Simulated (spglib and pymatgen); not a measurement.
# Ba₂CuWO₆: a form to analyse

Space group I4/m (No. 87); a = b = 5.613 Å, c = 9.003 Å, α = β = γ = 90.00°

```json
[
 {"atom": "Ba", "site": "4d", "symmetry": "-4..", "x": "0.0000", "y": "0.5000", "z": "0.2500"},
 {"atom": "Cu", "site": "2a", "symmetry": "4/m..", "x": "0.0000", "y": "0.0000", "z": "0.0000"},
 {"atom": "W", "site": "2b", "symmetry": "4/m..", "x": "0.0000", "y": "0.0000", "z": "0.5000"},
 {"atom": "O", "site": "8h", "symmetry": "m..", "x": "0.2635", "y": "0.2420", "z": "0.0000"},
 {"atom": "O", "site": "4e", "symmetry": "4..", "x": "0.0000", "y": "0.0000", "z": "0.2835"}
]
```

**Question.** List the spots of the zero-order Laue zone for the beam along [001].

**Answer.** one of each Friedel pair, out to 0.80 1/Å (kinematic intensities, thin crystal, no double diffraction; above 0.5 % of the strongest):

```json
[
 {"hkl": "110", "g (1/Å)": "0.252", "d (Å)": "3.969", "I (%)": "1.4"},
 {"hkl": "1 -1 0", "g (1/Å)": "0.252", "d (Å)": "3.969", "I (%)": "1.4"},
 {"hkl": "200", "g (1/Å)": "0.356", "d (Å)": "2.807", "I (%)": "75"},
 {"hkl": "020", "g (1/Å)": "0.356", "d (Å)": "2.807", "I (%)": "75"},
 {"hkl": "220", "g (1/Å)": "0.504", "d (Å)": "1.985", "I (%)": "100"},
 {"hkl": "2 -2 0", "g (1/Å)": "0.504", "d (Å)": "1.985", "I (%)": "100"},
 {"hkl": "400", "g (1/Å)": "0.713", "d (Å)": "1.403", "I (%)": "50"},
 {"hkl": "040", "g (1/Å)": "0.713", "d (Å)": "1.403", "I (%)": "50"},
 {"hkl": "420", "g (1/Å)": "0.797", "d (Å)": "1.255", "I (%)": "17"},
 {"hkl": "4 -2 0", "g (1/Å)": "0.797", "d (Å)": "1.255", "I (%)": "17"},
 {"hkl": "240", "g (1/Å)": "0.797", "d (Å)": "1.255", "I (%)": "17"},
 {"hkl": "2 -4 0", "g (1/Å)": "0.797", "d (Å)": "1.255", "I (%)": "17"}
]
```

Structure: Materials Project mp-505618, relaxed with DFT. (spglib and pymatgen; tolerance 0.01 Å.)
